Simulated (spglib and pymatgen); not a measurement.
Space group P4mm (No. 99); a = 3.923 Å, b = 3.923 Å, c = 4.354 Å, α = 90.00°, β = 90.00°, γ = 90.00°

```json
[
 {"atom": "La", "site": "1b", "symmetry": "4mm", "x": "0.5000", "y": "0.5000", "z": "0.3279"},
 {"atom": "W", "site": "1a", "symmetry": "4mm", "x": "0.0000", "y": "0.0000", "z": "0.7949"},
 {"atom": "N", "site": "2c", "symmetry": "2mm.", "x": "0.0000", "y": "0.5000", "z": "0.7022"},
 {"atom": "N", "site": "1a", "symmetry": "4mm", "x": "0.0000", "y": "0.0000", "z": "0.2092"}
]
```

Question: Decompose the zone-centre vibrations into irreducible representations and say which are IR or Raman active.

Answer: Point group 4mm, 5 atoms in the primitive cell, 15 modes. Γ = 4A1 + B1 + 5E. Acoustic: A1 + E. IR active: 3A1 + 4E. Raman active: 3A1 + B1 + 4E. Silent: none. (Labels as in phonopy's character tables, standard setting.)

The structure is the DFT-relaxed one (GGA, GGA+U or r2SCAN) of Materials Project entry mp-989497. Analysis: spglib and pymatgen, 0.01 Å.
